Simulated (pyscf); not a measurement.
# Four-centre exchange: `[OH][SiH2][O][SiH3]` + `[ClH]` → `[SiH3][O][SiH2][Cl]` + `[OH2]`

Gas phase, singlet surface, charge 0. Bonds broken: Si3–O4, Cl11–H12. Bonds formed: Si3–Cl11, O4–H12. PySCF, gas phase, ωB97X-D3(BJ)/def2-SVP geometries.

Transition state (Å):

```xyz
12

Si     1.2500     0.3397     0.4160
O     -0.1104    -0.3458    -0.2995
Si    -1.6722     0.0548    -0.5603
O     -2.7820    -0.1584     0.9444
H      2.3703    -0.5678     0.0358
H      1.1270     0.3427     1.8959
H      1.5312     1.6950    -0.1206
H     -2.2434    -1.2199    -1.1031
H     -2.0945     1.0829    -1.5340
H     -3.6889    -0.4885     0.8547
Cl    -1.3460     2.0527     0.9376
H     -2.6644     0.7307     1.4149
```

One imaginary mode, 178i cm⁻¹; descent along it reached the two sides named, in the forms told below.

| bond | change | reactant side (Å) | saddle | product side |
|---|---|---|---|---|
| Si3–O4 | breaks | 1.684 | 1.882 | 2.8 |
| Cl11–H12 | breaks | 1.303 | 1.927 | 2.9 |
| Si3–Cl11 | forms | 3.6 | 2.518 | 2.094 |
| O4–H12 | forms | 1.827 | 1.013 | 0.966 |

Electronic energies relative to the separated reactants (kcal/mol):

| level | barrier | reaction energy | reverse barrier |
|---|---|---|---|
| ωB97X-D3(BJ)/def2-TZVP | 15.9 | -1.1 | 16.9 |
| PBE/def2-TZVP | 15.8 | +0.4 | 15.5 |
| r²SCAN/def2-TZVP | 16.3 | +1.0 | 15.3 |
| B3LYP-D3(BJ)/def2-TZVP | 17.9 | +1.0 | 16.9 |
| PBE0-D3(BJ)/def2-TZVP | 15.0 | -0.4 | 15.5 |
| M06-2X/def2-TZVP | 17.0 | +1.2 | 15.7 |
| ωB97M-D3(BJ)/def2-TZVP | 17.4 | +1.0 | 16.4 |
| HF/def2-TZVP | 32.4 | +2.6 | 29.8 |

With ωB97M-D3(BJ)/def2-TZVP energies and thermal terms (ideal gas, 1 atm, RRHO with modes under 100 cm⁻¹ raised to 100, one conformer, R ln 2 for chiral ones without a mode under 150 cm⁻¹), in kcal/mol:

```
T (K)   ΔH‡   ΔG‡    ΔH    ΔG
-----  ----  ----  ----  ----
298    19.3  31.0  +2.5  +2.2
600    19.0  43.0  +2.2  +2.0
900    19.0  55.0  +1.8  +2.0
1200   19.1  67.0  +1.3  +2.1
```

On the reactant side the descent ends in a complex (not fully relaxed), 6.1 kcal/mol under the separated species and 22.0 kcal/mol under the saddle at ωB97X-D3(BJ)/def2-TZVP. On the product side the descent ends in a complex (not fully relaxed), 4.1 kcal/mol under the separated species and 21.1 kcal/mol under the saddle at ωB97X-D3(BJ)/def2-TZVP. One saddle was located; it need not be the lowest between these sides.
